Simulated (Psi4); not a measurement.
C2HO2 (SMILES O=[C]C=O), doublet, geometry from GFN2-xTB. Base run: Psi4 with SVWN/3-21G.

Geometry (Å):
```xyz
5

C      0.3002     0.5765    -0.0032
C     -0.0462    -0.7410     0.0107
O      0.8166     1.6152    -0.0095
O     -1.1231    -1.3303    -0.0010
H      0.9277    -1.2920     0.0384
```
Charge 0, spin multiplicity 2.
Orbitals are unrestricted.
All else is at Psi4's defaults (density fitting, Cartesian functions).
Base energy -224.73141 Eh.

Each row names what was changed in the base input (with any setting that the change needs).

```csv
change,ΔE vs base (mEh),SCF cycles,grid points,basis functions
base,0.000,11,105858,38
scf_type = dfdirj+link,0.009,11,105858,38
level_shift = 1.0,0.000,11,105858,38
guess = core,0.000,14,105858,38
scf_initial_accelerator = ediis,0.000,11,105858,38
dft_nuclear_scheme = becke,0.002,11,105582,38
puream = true,-0.056,11,105858,38
d_convergence = 1e-8,0.000,13,105858,38
dft_nuclear_scheme = stratmann,0.003,11,99094,38
dft_radial_points = 35,-0.004,11,50619,38
level_shift = 0.3,0.000,11,105858,38
e_convergence = 1e-10,0.000,12,105858,38
cholesky_tolerance = 1e-6 (with scf_type cd),0.127,11,105858,38
```

Open shells are given as the SCF converged; they aren't shown to be the lowest states, and a large step between rows can be another state.
